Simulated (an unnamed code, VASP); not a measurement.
# CaNiSn (CaNiSn in the AlB2 type): VASP beside the unnamed code

Wanted: the spread between two codes on one cell, functional and k mesh. The cell is generated by rule, not measured, and may not be a known phase. The cell is taken from a series of runs on this material, whose earlier steps may have relaxed, scaled, displaced or heated it; both programs get it as it stands.

Program: the unnamed code. Level of theory: plane waves, with VASP 6.6.1 beside it; PBE. Results are calculated unless marked as measured.

The structure was built from a prototype and need not be the compound's stable phase.

**1. The structure**

The structure is hexagonal, space group P-6m2 (No. 187). Conventional cell: a = 4.485 Å, b = 4.485 Å, c = 3.845 Å, α = 90.00°, β = 90.00°, γ = 120.00°. Ca has 6 Sn at 3.23 Å and 6 Ni at 3.23 Å nearest. Nearest to Sn lie 3 Ni at 2.59 Å and 6 Ca at 3.23 Å. Ni has 3 Sn at 2.59 Å and 6 Ca at 3.23 Å nearest. Farther neighbours are not listed.

Structure file:

```cif
data_structure
_symmetry_space_group_name_H-M 'P 1'
_symmetry_Int_Tables_number 1
_cell_length_a 4.4852
_cell_length_b 4.4852
_cell_length_c 3.8451
_cell_angle_alpha 90.000
_cell_angle_beta 90.000
_cell_angle_gamma 120.000
_cell_volume 66.99
loop_
_atom_site_label
_atom_site_type_symbol
_atom_site_fract_x
_atom_site_fract_y
_atom_site_fract_z
_atom_site_occupancy
Ca1 Ca 0.00000 0.00000 0.00000 1
Sn2 Sn 0.33333 0.66667 0.50000 1
Ni3 Ni 0.66667 0.33333 0.50000 1
```

**2. The unnamed code: relaxation of cell and atoms, PBE**

The unnamed code runs on its PAW soft_1 files.

The relaxed volume is the usual yardstick between codes: in a stiff, nearly cubic crystal its relative difference is about their pressure difference at one cell divided by the bulk modulus.

Contents of input.yaml:

```yaml
crystal:
  lattice:
    - [4.4852440887, -2.8951e-06, 0.0]
    - [-2.2426195371, 3.8843367706, 0.0]
    - [0.0, 0.0, 3.8450976342]
  atoms:
    - { symbol: Ca, position: [0.0, 0.0, 0.0] }
    - { symbol: Sn, position: [0.3333333333, 0.6666666667, 0.5] }
    - { symbol: Ni, position: [0.6666666667, 0.3333333333, 0.5] }
kpoints:
  mp_grid: { grid: [9, 9, 8] }
hamiltonian:
  xc: pbe
  pseudopotentials: { kind: paw, paw: { folder: soft_1 } }
scf:
  occupations: { method: gaussian, width: 0.1 }
output:
  forces: true
  stress: true
  eigenvalues: true
relax:
  adjacent_minimum: "off"
  f_tol: 0.005
  max_steps: 80
  cell: { stress_tol: 0.05 }
```

Started as:

```sh
dft run input.yaml --threads 4 --pin off --max-ram 12288MiB --backend cpu --events-out ev --progress --plain --runs-dir out
```

Numbers of over 12 decimals in the logs are rounded to 6 here.

Log:

```text
Engine: dft, x86_64-unknown-linux-gnu
Pseudopotentials: kind: paw
Pseudopotential: Ca, paw, valence charge 10, recommended cutoff 420 eV (normal), soft_1/Ca.paw
Pseudopotential: Sn, paw, valence charge 14, recommended cutoff 420 eV (normal), soft_1/Sn.paw
Pseudopotential: Ni, paw, valence charge 18, recommended cutoff 420 eV (normal), soft_1/Ni.paw
Functional definition: PBE
  parameter kappa = 0.804
  parameter beta = 0.066725
  exchange = pbe_x(kappa = kappa, mu = beta*pi^2/3)
  correlation = pbe_c(beta = beta)
Crystal: 3 atoms, lattice volume = 66.990 Å³
Basis set: ecut = 420 eV, 1315 PW (Γ), exchange–correlation on 60×60×54 points (8 copies of the dense FFT grid, shifted against one another)
Bands: 26, of which v1, the nominal top of the filled ones, is band 21 counted from 1 (20 counted from 0)
Symmetry: 12 space group operations
Space group: P-6m2 (ITA 187), of the structure as read, at distance tolerance 4.1e-5 Å
k-points: 60 of 648 (time reversal used)
Non-local potential: Ca, projectors of the file, l = 0: 3, l = 1: 2, l = 2: 2
Non-local potential: Sn, projectors of the file, l = 0: 2, l = 1: 2, l = 2: 2, l = 3: 1
Non-local potential: Ni, projectors of the file, l = 0: 3, l = 1: 2, l = 2: 3, l = 3: 1
PAW form: soft (Blöchl's): semilocal exchange-correlation on the pseudo side does not see the compensation charge
PAW one-centre angular grid: Ca, 110 points (default); XC on 64 Gauss nodes
PAW one-centre angular grid: Sn, 590 points (default); XC on 64 Gauss nodes
PAW one-centre angular grid: Ni, 590 points (default); XC on 64 Gauss nodes
Initial density: superposition of atomic densities (chi_scale 0.1, normalization cell, long waves kept (reshape's long-wave potential 0.00 eV rms))
Initial wavefunctions: pseudopotential atomic-orbital guess
Functional: x = pbe(κ = 0.804, μ = 0.219515), c = pbe(β = 0.066725)
SCF iter   1: F=—  HF=-13683.208339 eV  |F-HF|=—  |Δ(HF+E_count)|=         —  Δρ=8.22e-2  dr2=5.21e0  ethr=3.10e-3  ⟨swp⟩=7.6  Hψ=7944  notcnv=0
preconditioner: auto → Kerker (q_TF=auto, 2.524 Å⁻¹)  [metal: Δε(μ)=0.067 eV  Ē_g=13.850 eV  σ=0.100 eV  W_gap=0.37  n_scr=20 (ndim 8)  ℏωp=25.7 eV  f_vac=0.000  D(μ)=1.73/eV (n_scr^D=8)]
SCF iter   2: F=—  HF=-13682.428165 eV  |F-HF|=—  |Δ(HF+E_count)|=   7.80e-1  Δρ=2.82e-2  dr2=1.09e0  ethr=3.10e-3  ⟨swp⟩=3.7  Hψ=3323  notcnv=0  defer=46
SCF iter   3: F=—  HF=-13682.128993 eV  |F-HF|=—  |Δ(HF+E_count)|=   2.99e-1  Δρ=1.37e-2  dr2=2.01e-1  ethr=2.58e-3  ⟨swp⟩=2.7  Hψ=2356  notcnv=0  defer=45
SCF iter   4: F=—  HF=-13682.090855 eV  |F-HF|=—  |Δ(HF+E_count)|=   3.81e-2  Δρ=6.69e-3  dr2=2.46e-2  ethr=4.79e-4  ⟨swp⟩=2.1  Hψ=2245  notcnv=0  defer=45
SCF iter   5: F=—  HF=-13682.089119 eV  |F-HF|=—  |Δ(HF+E_count)|=   1.74e-3  Δρ=1.18e-3  dr2=1.30e-3  ethr=5.86e-5  ⟨swp⟩=1.6  Hψ=2092  notcnv=0  defer=43
SCF iter   6: F=—  HF=-13682.088857 eV  |F-HF|=—  |Δ(HF+E_count)|=   2.62e-4  Δρ=6.55e-4  dr2=3.58e-4  ethr=3.08e-6  ⟨swp⟩=2.0  Hψ=2279  notcnv=0  defer=43
SCF iter   7: F=—  HF=-13682.088842 eV  |F-HF|=—  |Δ(HF+E_count)|=   1.50e-5  Δρ=2.30e-4  dr2=7.36e-5  ethr=8.53e-7  ⟨swp⟩=2.2  Hψ=2774  notcnv=0  defer=43
SCF iter   8: F=—  HF=-13682.088829 eV  |F-HF|=—  |Δ(HF+E_count)|=   1.24e-5  Δρ=1.37e-4  dr2=1.47e-5  ethr=1.75e-7  ⟨swp⟩=2.0  Hψ=2217  notcnv=0  defer=43
SCF iter   9: F=—  HF=-13682.088828 eV  |F-HF|=—  |Δ(HF+E_count)|=   1.95e-6  Δρ=2.21e-5  dr2=4.59e-7  ethr=3.49e-8  ⟨swp⟩=2.1  Hψ=1881  notcnv=0  defer=43
SCF iter  10: F=-13682.088827 eV  HF=-13682.088828 eV  |F-HF|=1.70e-8  |Δ(HF+E_count)|=   4.01e-9  Δρ=7.37e-6  dr2=5.60e-8  ethr=2.38e-10  ⟨swp⟩=9.5  Hψ=8215  notcnv=0
SCF 1 converged in 10 iterations: F = -13682.088827 eV  dr2 = 5.60e-8
  greatest PAW one-centre occupation: 1.001 electrons in one spin orbital (limit 2), on the Ni atom at site 2 (counted from 0), in its partial waves of l = 1
relax step   1: F+E_penalty+E_count = -13682.08882749 eV  Δ(F+E_penalty+E_count) = +0.000e0 eV  max|allowed force component| = 5.551e-17 eV/Å  Δτ_max = 0.0000 Å  P = +0.021 GPa  Ω = 66.990 Å³  (10 SCF iters, dr2 threshold 1.00e-7 eV, accepted)
[...]
relax step   3: F+E_penalty+E_count = -13682.09010239 eV  Δ(F+E_penalty+E_count) = -4.094e-4 eV  max|allowed force component| = 9.560e-17 eV/Å  Δτ_max = 0.0000 Å  P = +0.039 GPa  Ω = 67.378 Å³  energy of the carried Pulay correction = -2.921e-5 eV  (6 SCF iters, dr2 threshold 1.09e-7 eV, accepted)
[...]
relax step   4: F+E_penalty+E_count = -13682.09008218 eV  Δ(F+E_penalty+E_count) = +2.021e-5 eV  max|allowed force component| = 1.018e-16 eV/Å  Δτ_max = 0.0000 Å  P = -0.066 GPa  Ω = 67.481 Å³  energy of the carried Pulay correction = -4.109e-5 eV  (6 SCF iters, dr2 threshold 6.62e-9 eV, rejected (line search))
[...]
relax step   5: F+E_penalty+E_count = -13682.09010511 eV  Δ(F+E_penalty+E_count) = -2.713e-6 eV  max|allowed force component| = 2.059e-16 eV/Å  Δτ_max = 0.0000 Å  P = +0.001 GPa  Ω = 67.407 Å³  energy of the carried Pulay correction = -3.289e-5 eV  (8 SCF iters, accepted)
[...]
relax step   6: F+E_penalty+E_count = -13682.09013087 eV  Δ(F+E_penalty+E_count) = -2.576e-5 eV  max|allowed force component| = 2.028e-16 eV/Å  Δτ_max = 0.0000 Å  P = +0.001 GPa  Ω = 67.407 Å³  stress off target by 1.53e-3 GPa  SCF on the basis re-selected at this cell (its energy is not comparable with the rows above)  (6 SCF iters)
basis re-selected at this cell: Δ(F+E_penalty+E_count) = -2.576e-5 eV, ΔP = -0.000 GPa vs the last step (what re-selecting the basis moved, of the pressure what is left beyond the Pulay correction that the steps carried, after the strain that the cell walked since its last selection, with what the two solves' SCF thresholds leave and, on support functions, any second-order correction that the steps lacked; it is no m [...]
SCF converged after 6 iterations
Free energy (F): -13682.090131 eV
Harris-Foulkes:  -13682.090131 eV  (|F-HF|=3.64e-12)
Internal energy: -13682.079983 eV  (E = F + TS)
E sigma→0 (E₀):  -13682.085057 eV
Entropy (-TS):   -0.010147 eV (-3.382 meV/atom)
Fermi energy:    10.115782 eV
--- Per-component energies (eV) ---
  E_band       = -612.898451
  E_kinetic    = 764.364870
  E_local      = -5857.477865  (includes V_loc(G=0)·N_el)
  E_nonlocal   = 119.852211
  E_hartree    = 2874.331236
  E_xc         = -366.127492
  E_vxc        = -384.035795  (∫ρ·V_xc dr)
  E_paw        = -6896.587096  (= ΣΔE_a)
  E_vpaw       = -1004.265638  (= ΣTr[D̂ρ^β])
  E_aug_tail   = 0.001241  (compensation charges beyond the density's cutoff)
  E_ewald      = -4320.437088
  E_smearing   = -0.010147  (= −TS)
  E_closure    = -0.000000  (closes the sum)
  Σ components = -13682.090131   (vs F -13682.090131, Δ=0.00e0)
--- Forces (eV/Å), atoms counted from 1 ---
  atom   1  Ca    -0.00000000    -0.00000000     0.00000000
  atom   2  Sn    -0.00000000    -0.00000000     0.00000000
  atom   3  Ni     0.00000000     0.00000000     0.00000000
  max |Σ_I F_I| component: 2.80e-16 eV/Å
--- Stress (GPa, compression-positive) ---
        0.001533      -0.000000       0.000000
       -0.000000       0.001533       0.000000
        0.000000       0.000000      -0.001531
  P = ⅓ Tr σ = 0.0005 GPa (0.005 kbar)
--- Band table (eV; the first three rows and the last of 60) ---
  k-point 0: bands = [... 17 lower, 9.1256, 9.1256, 10.8826, 10.8826, 11.6620, 11.8424, 13.1032, 14.4152, ... 1 higher]
  k-point 1: bands = [... 17 lower, 9.0922, 9.0922, 10.5636, 11.0298, 11.0298, 12.3505, 13.4618, 13.7791, ... 1 higher]
  k-point 2: bands = [... 17 lower, 9.0125, 9.0125, 9.6697, 11.4557, 11.4557, 12.9576, 13.1902, 13.1902, ... 1 higher]
  k-point 59: bands = [... 17 lower, 8.7939, 8.8690, 9.0750, 9.5433, 9.8263, 10.6735, 13.7877, 14.8396, ... 1 higher]
--- Relaxed structure (5 steps of the walk, 4 accepted, 1 SCFs on fresh bases) ---
  F+E_penalty+E_count = -13682.09013087 eV   max|allowed force component| = 2.028e-16 eV/Å   (the final SCF, on the basis selected at the relaxed cell)
  cell:  # Å, volume = 67.4070 Å³
    - [4.468796, -2.8844946324633745e-6, 0.0]
    - [-2.234395, 3.870092, 0.0]
    - [0.0, 0.0, 3.897564]
  atoms:
    - { symbol: Ca, position: [0, 0, 0.0] }
    - { symbol: Sn, position: [0.333333, 0.666667, 0.5] }
    - { symbol: Ni, position: [0.666667, 0.333333, 0.5] }
```

Run time: 23 s. Hardware: 4 threads of Intel Xeon Platinum 8488C (Sapphire Rapids), shared host; peak memory 0.53 GiB.

**3. VASP: relaxation of cell and atoms, PBE**

The same cell, functional, mesh and smearing now go to VASP, with its own data sets.

Lines of VASP's logs that name or quote its potential files are left out.

Contents of INCAR:

```
SYSTEM = CaNiSn
PREC = Accurate
ENCUT = 600
EDIFF = 1E-07
NELM = 120
ISMEAR = 0
SIGMA = 0.1
LREAL = .FALSE.
ALGO = Normal
GGA = PE
NBANDS = 23
LASPH = .TRUE.
LORBIT = 11
LWAVE = .FALSE.
LCHARG = .FALSE.
ISIF = 3
IBRION = 2
NSW = 80
EDIFFG = -0.005
GGA_COMPAT = .FALSE.
NELMIN = 4
KPAR = 2
```

Contents of POSCAR:

```
CaNiSn
1.0
    4.4852440000     -0.0000030000      0.0000000000
   -2.2426200000      3.8843370000      0.0000000000
    0.0000000000      0.0000000000      3.8450980000
Ca Sn Ni
1 1 1
Direct
    0.0000000000      0.0000000000      0.0000000000
    0.3333334820      0.6666666667      0.5000000000
    0.6666667410      0.3333333333      0.5000000000
```

Contents of KPOINTS:

```
Automatic mesh
0
Gamma
9 9 8
0 0 0
```

Potentials, in the order of the species: Ca_sv, Sn_d and Ni (PBE family, release 64).

Started as:

```sh
mpirun -np 2 vasp_std
```

Log:

```text
[banner, memory and clock lines left out]
running    2 mpi-ranks, on    1 nodes
 distrk:  each k-point on    1 cores,    2 groups
 distr:  one band on    1 cores,    1 groups

 POSCAR found type information on POSCAR CaSnNi
 POSCAR found :  3 types and       3 ions
 LDA part: xc-table for (Slater+PW92), standard interpolation
 POSCAR, INCAR and KPOINTS ok, starting setup
 FFT: planning ... GRIDC
 FFT: planning ... GRID_SOFT
 FFT: planning ... GRID
 WAVECAR not read
 entering main loop
       N       E                     dE             d eps       ncg     rms          rms(c)
DAV:   1     0.308248341816E+03    0.30825E+03   -0.18267E+04  2760   0.218E+03
DAV:   2     0.114456694023E+02   -0.29680E+03   -0.28865E+03  2802   0.487E+02
DAV:   3    -0.125456849298E+02   -0.23991E+02   -0.23514E+02  3411   0.142E+02
DAV:   4    -0.136401792670E+02   -0.10945E+01   -0.10890E+01  4551   0.268E+01
DAV:   5    -0.136691749344E+02   -0.28996E-01   -0.28979E-01  3608   0.370E+00    0.132E+01
DAV:   6    -0.212654412834E+02   -0.75963E+01   -0.55275E+01  3009   0.915E+01    0.268E+01
DAV:   7    -0.132040253520E+02    0.80614E+01   -0.16760E+01  3187   0.526E+01    0.755E+00
DAV:   8    -0.124999576365E+02    0.70407E+00   -0.24710E+00  3534   0.162E+01    0.244E+00
DAV:   9    -0.124670475361E+02    0.32910E-01   -0.27443E-01  4043   0.390E+00    0.355E-01
DAV:  10    -0.124687391811E+02   -0.16916E-02   -0.25609E-02  4049   0.103E+00    0.224E-01
DAV:  11    -0.124686918969E+02    0.47284E-04   -0.15083E-03  3794   0.351E-01    0.985E-02
DAV:  12    -0.124687689799E+02   -0.77083E-04   -0.18968E-04  3502   0.111E-01    0.400E-02
DAV:  13    -0.124687395123E+02    0.29468E-04   -0.76780E-05  4046   0.110E-01    0.784E-03
DAV:  14    -0.124687399817E+02   -0.46942E-06   -0.67482E-06  3484   0.245E-02    0.324E-03
DAV:  15    -0.124687401602E+02   -0.17845E-06   -0.56485E-07  3514   0.849E-03    0.166E-03
DAV:  16    -0.124687399817E+02    0.17848E-06   -0.45382E-08  2080   0.228E-03    0.361E-04
DAV:  17    -0.124687399520E+02    0.29652E-07   -0.16566E-08  2199   0.132E-03
   1 F= -.12468740E+02 E0= -.12463655E+02  d E =-.124687E+02
[...]
2 F= -.12469262E+02 E0= -.12464167E+02  d E =-.521808E-03
[...]
3 F= -.12469662E+02 E0= -.12464571E+02  d E =-.921788E-03
[...]
4 F= -.12469946E+02 E0= -.12464878E+02  d E =-.284231E-03
[...]
5 F= -.12470142E+02 E0= -.12465106E+02  d E =-.480350E-03
[...]
6 F= -.12470157E+02 E0= -.12465131E+02  d E =-.495048E-03
[...]
7 F= -.12470157E+02 E0= -.12465129E+02  d E =-.494770E-03
 curvature:  -1.40 expect dE=-0.357E-04 dE for cont linesearch -0.107E-06
 ZBRENT: accuracy reached
 trial: gam=-0.11162 g(F)=  0.138E-42 g(S)=  0.254E-04 ort = 0.132E-04 (trialstep = 0.539E+00)
 search vector abs. value=  0.509E-04
 bond charge predicted
       N       E                     dE             d eps       ncg     rms          rms(c)
DAV:   1    -0.124704092835E+02   -0.25279E-03   -0.36556E-03  3215   0.781E-01    0.142E-01
DAV:   2    -0.124715772020E+02   -0.11679E-02   -0.65714E-03  3524   0.104E+00    0.375E-01
DAV:   3    -0.124701771934E+02    0.14000E-02   -0.38595E-03  3097   0.788E-01    0.310E-02
DAV:   4    -0.124701671858E+02    0.10008E-04   -0.17522E-04  4130   0.111E-01    0.150E-02
DAV:   5    -0.124701664067E+02    0.77907E-06   -0.11706E-05  3815   0.375E-02    0.580E-03
DAV:   6    -0.124701670864E+02   -0.67974E-06   -0.92420E-07  3504   0.893E-03    0.314E-03
DAV:   7    -0.124701674628E+02   -0.37638E-06   -0.20511E-07  2856   0.591E-03    0.460E-04
DAV:   8    -0.124701675781E+02   -0.11525E-06   -0.52194E-08  1634   0.210E-03    0.209E-04
DAV:   9    -0.124701675813E+02   -0.32469E-08   -0.13915E-08  1499   0.120E-03
   8 F= -.12470168E+02 E0= -.12465140E+02  d E =-.110710E-04
 trial-energy change:   -0.000011  1 .order   -0.000010   -0.000013   -0.000007
 step:   0.7973(harm=  1.2104)  dis= 0.00000  next Energy=   -12.470169 (dE=-0.129E-04)
 reached required accuracy - stopping structural energy minimisation
```

[end of part 1 of 2]

[Lines on the potential files, build, host, timing and source positions are cut from VASP's logs without a mark.]

[Logs are printed without paths, hosts, clocks, repeated set-up lines and the standing remarks that a program may print on its own settings, such as how far it seeks lower states.]

[Hosts, paths, dates, database ids (printed as entryN), source tags and the programs' standing remarks are cut or masked in the printed files.]

[VASP runs that did not converge can be left out without a line of their own.]
